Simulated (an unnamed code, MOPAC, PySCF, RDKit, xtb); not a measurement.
Complex: FH2Sb (SMILES [F][SbH2]) (first 4 atoms) with FH2Sb (SMILES [F][SbH2]); geometry from B3LYP-D3(BJ)/def2-TZVP, rigid monomers moved along the line of their centres of mass till F1···Sb6 is 5.13 Å.
(charge 0, multiplicity 1):
```json
[
 {"atom": "F", "x (Å)": "1.0039", "y (Å)": "-0.0292", "z (Å)": "0.9128"},
 {"atom": "Sb", "x (Å)": "-0.7070", "y (Å)": "-0.0093", "z (Å)": "-0.0477"},
 {"atom": "H", "x (Å)": "-1.1484", "y (Å)": "-1.5950", "z (Å)": "0.4409"},
 {"atom": "H", "x (Å)": "0.0398", "y (Å)": "-0.6568", "z (Å)": "-1.4681"},
 {"atom": "F", "x (Å)": "-0.4265", "y (Å)": "0.0161", "z (Å)": "5.0770"},
 {"atom": "Sb", "x (Å)": "1.2498", "y (Å)": "-0.3485", "z (Å)": "6.0293"},
 {"atom": "H", "x (Å)": "1.3699", "y (Å)": "-1.9658", "z (Å)": "5.4653"},
 {"atom": "H", "x (Å)": "0.3827", "y (Å)": "-0.9003", "z (Å)": "7.4214"}
]
```

```csv
level,interaction energy (kJ/mol),cost
UFF,-1.0,-
GFN-FF,-1.8,-
AM1,-3.1,-
PM7,-4.8,-
HF/3-21G (no counterpoise),-4.7,-
PBE/def2-TZVPPD,-2.7,×1
PBE-D3(BJ)/def2-TZVPPD,-3.8,×1
r2SCAN/def2-TZVPPD,-2.7,×1
r2SCAN-D4/def2-TZVPPD,-3.6,×1
B3LYP/3-21G (no counterpoise),-2.8,-
B3LYP-D3(BJ)/def2-TZVPPD,-4.1,×1
PBE0-D3(BJ)/def2-TZVPPD,-4.1,×1
wB97X-V/def2-TZVPPD,-3.8,×3
MP2/def2-TZVPPD,-3.8,×2
"MP2/CBS(def2-SVPD, def2-TZVPPD)",-3.7,-
SCS-MP2/def2-SVPD,-3.8,-
SCS-MP2/def2-TZVPPD,-3.6,-
CCSD/def2-SVPD,-4.0,-
CCSD(T)/def2-SVPD,-4.0,×6
"MP2/CBS(def2-SVPD, def2-TZVPPD) + ΔCCSD(T)/def2-SVPD",-3.8,×8
```

The rows run from -4.8 (PM7) to -1.0 kJ/mol (UFF). The dispersion term adds -1.1 in PBE-D3(BJ), -0.8 in r2SCAN-D4. The 3 functionals in def2-TZVPPD without D3 or D4 span 1.1, from wB97X-V to PBE.

Monomers are frozen at their geometry in the pair; levels with a basis set take the counterpoise correction. Rows marked so take none. RDKit's UFF carries no charges.

Correlated levels freeze the cores. Filled d and f shells under p-block atoms count as core. CBS(a, b) extrapolates the correlation energy as X⁻³ and adds the Hartree–Fock energy of set b. Rows in 3-21G carry no dispersion term and start afresh at each structure; the Pople sets are all-electron and without relativity. The state reached by AM1, PM7 isn't checked; PM7 holds dispersion and hydrogen-bond terms.

Run with the unnamed code (Gaussian basis) for Hartree–Fock, density functionals and correlated methods; MOPAC for AM1, PM7 (differences of heats of formation); PySCF for 3-21G rows, the dispersion terms; RDKit for the force fields; xtb for the GFN methods. Values without a source in brackets are computed. In def2 rows elements past Kr take small-core potentials, without spin–orbit coupling.

Costs are rough ratios of core time to PBE/def2-TZVPPD (about 10 s over the structures, on one shared machine); a dash marks a level with no comparable run of its own.

The unnamed code is a quantum-chemistry and plane-wave program.
